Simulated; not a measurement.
# HfO2 in R-3m

```cif
data_Hf3O6
_chemical_formula_sum 'Hf3 O6'
_space_group_name_H-M_alt 'R-3m :H'
_space_group_IT_number 166
_space_group_name_Hall '-R 3 2"'
_cell_length_a 3.26195
_cell_length_b 3.26195
_cell_length_c 14.08657
_cell_angle_alpha 90.000
_cell_angle_beta 90.000
_cell_angle_gamma 120.000
loop_
_atom_site_label
_atom_site_type_symbol
_atom_site_symmetry_multiplicity
_atom_site_Wyckoff_symbol
_atom_site_fract_x
_atom_site_fract_y
_atom_site_fract_z
_atom_site_occupancy
Hf1 Hf 3 a 0.00000 0.00000 0.00000 1
O1 O 6 c 0.00000 0.00000 0.26503 1
```

Problem. Decompose the zone-centre vibrations into irreducible representations and say which are IR or Raman active.

Solution. Point group -3m, 3 atoms in the primitive cell, 9 modes. Γ = A1g + Eg + 2A2u + 2Eu. Acoustic: A2u + Eu. IR active: A2u + Eu. Raman active: A1g + Eg. Silent: none. (Labels as in phonopy's character tables, standard setting.)

Problem. Can this crystal be polar, piezoelectric or chiral, and how many independent tensor components has it?

Solution. 
- Point group: -3m
- Centre of inversion: yes
- Chiral (Sohncke) group: no
- Spontaneous polarisation: forbidden
- Dielectric tensor: 2 independent; non-zero ε11, ε22, ε33
- Piezoelectric tensor: all zero
- Elastic tensor: 6 independent; non-zero C11, C12, C13, C14, C22, C23, C24, C33, C44, C55, C56, C66

(Cartesian frame: a along x, b in the xy plane; Voigt indices.)

The structure was relaxed: PBE, not spin-polarised, no dispersion term. The cell is a decorated prototype, which may or may not be a known phase. By spglib and pymatgen, symprec 0.01 Å.
